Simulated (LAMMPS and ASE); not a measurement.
Interatomic potentials scored against PBE on 5 thermal frames of LaB6 (cab6), 56 atoms, from DFT MD at 2740 K and 0 GPa (started from the crystal; by its diffusion the run was solid).

Reference: DFT, PBE, plane waves, the unnamed code's default PAW set, run with the unnamed code at one k-point, whose own sampling error enters the misses (most for metals); rms force 1.88 eV/Å, static pressure -2.4 GPa, which carries the basis error of a finite cutoff. Potentials ran in LAMMPS and ASE. The MPtrj networks were trained on PBE and PBE+U, and their training set holds relaxations of crystals, many of these compositions among them. Potentials trained on another functional, or fitted to measurement, also carry the gap between that and the reference.

- CHGNet 0.3.0: CHGNet 0.3.0, trained on MPtrj (PBE and PBE+U)
- SevenNet-l3i5: SevenNet-l3i5, trained on MPtrj
- SevenNet-0: SevenNet-0, trained on MPtrj
- CHGNet r2SCAN: CHGNet transfer-learned on r2SCAN data

| potential | force RMSE (eV/Å) | RMSE over rms force | force correlation | relative energy RMSE (meV/atom) | static pressure miss (GPa) |
|---|---|---|---|---|---|
| SevenNet-l3i5 | 0.31 | 0.16 | 0.99 | 5.1 | -0.8 |
| SevenNet-0 | 0.40 | 0.22 | 0.98 | 6.2 | -4.1 |
| CHGNet 0.3.0 | 0.44 | 0.24 | 0.98 | 6.5 | -1.9 |
| CHGNet r2SCAN | 0.86 | 0.46 | 0.95 | 7.0 | -2.8 |
